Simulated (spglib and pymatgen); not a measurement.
```cif
data_O14P4Si2
_chemical_formula_sum 'Si2 P4 O14'
_space_group_name_H-M_alt 'P21/c'
_space_group_IT_number 14
_space_group_name_Hall '-P 2ybc'
_cell_length_a 4.34516
_cell_length_b 7.23535
_cell_length_c 6.35555
_cell_angle_alpha 90.000
_cell_angle_beta 103.687
_cell_angle_gamma 90.000
loop_
_atom_site_label
_atom_site_type_symbol
_atom_site_symmetry_multiplicity
_atom_site_Wyckoff_symbol
_atom_site_fract_x
_atom_site_fract_y
_atom_site_fract_z
_atom_site_occupancy
Si1 Si 2 b 0.50000 0.50000 0.50000 1
P1 P 4 e 0.11248 0.11152 0.31668 1
O1 O 4 e 0.65018 0.48937 0.26315 1
O2 O 4 e 0.26365 0.29200 0.40849 1
O3 O 4 e 0.80965 0.14248 0.13964 1
O4 O 2 c 0.00000 0.00000 0.50000 1
```

List the strongest reflections for Cu Kα1 radiation (λ = 1.54056 Å).

Simulated powder pattern, Cu Kα1, λ = 1.54056 Å (kinematic, ideal powder, no thermal factors, no anomalous dispersion; the 30 strongest lines at most, above 1 %, up to 2θ = 90°):

```json
[
 {"2θ (°)": "18.88", "I/Imax (%)": "12", "hkl": "(011)"},
 {"2θ (°)": "21.03", "I/Imax (%)": "11", "hkl": "(100)"},
 {"2θ (°)": "24.39", "I/Imax (%)": "23", "hkl": "(110)"},
 {"2θ (°)": "24.59", "I/Imax (%)": "31", "hkl": "(020)"},
 {"2θ (°)": "25.69", "I/Imax (%)": "9.7", "hkl": "(-1 1 1)"},
 {"2θ (°)": "28.57", "I/Imax (%)": "66", "hkl": "(021)"},
 {"2θ (°)": "30.90", "I/Imax (%)": "100", "hkl": "(111)"},
 {"2θ (°)": "31.48", "I/Imax (%)": "13", "hkl": "(012)"},
 {"2θ (°)": "31.57", "I/Imax (%)": "71", "hkl": "(-1 0 2)"},
 {"2θ (°)": "32.57", "I/Imax (%)": "5.6", "hkl": "(120)"},
 {"2θ (°)": "33.57", "I/Imax (%)": "53", "hkl": "(-1 2 1)"},
 {"2θ (°)": "37.81", "I/Imax (%)": "6.9", "hkl": "(121)"},
 {"2θ (°)": "40.02", "I/Imax (%)": "8.6", "hkl": "(102)"},
 {"2θ (°)": "40.42", "I/Imax (%)": "5.9", "hkl": "(-1 2 2)"},
 {"2θ (°)": "45.95", "I/Imax (%)": "15", "hkl": "(-1 1 3)+(-2 0 2)"},
 {"2θ (°)": "47.41", "I/Imax (%)": "20", "hkl": "(131)"},
 {"2θ (°)": "49.98", "I/Imax (%)": "12", "hkl": "(220)"},
 {"2θ (°)": "51.15", "I/Imax (%)": "12", "hkl": "(-1 2 3)"},
 {"2θ (°)": "55.20", "I/Imax (%)": "15", "hkl": "(140)"},
 {"2θ (°)": "58.46", "I/Imax (%)": "8.6", "hkl": "(202)"},
 {"2θ (°)": "59.15", "I/Imax (%)": "6.8", "hkl": "(042)"},
 {"2θ (°)": "60.52", "I/Imax (%)": "7.8", "hkl": "(-2 2 3)"},
 {"2θ (°)": "60.70", "I/Imax (%)": "7.7", "hkl": "(-1 4 2)"},
 {"2θ (°)": "62.90", "I/Imax (%)": "9.9", "hkl": "(231)"},
 {"2θ (°)": "64.38", "I/Imax (%)": "6.0", "hkl": "(222)"},
 {"2θ (°)": "65.71", "I/Imax (%)": "8.8", "hkl": "(024)"},
 {"2θ (°)": "65.92", "I/Imax (%)": "12", "hkl": "(-2 0 4)"},
 {"2θ (°)": "70.57", "I/Imax (%)": "10", "hkl": "(-2 4 2)"},
 {"2θ (°)": "73.60", "I/Imax (%)": "6.8", "hkl": "(311)"},
 {"2θ (°)": "81.30", "I/Imax (%)": "6.9", "hkl": "(-1 5 3)"}
]
```

Structure: Materials Project mp-1020608, relaxed with DFT. Worked out with spglib and pymatgen to 0.01 Å.
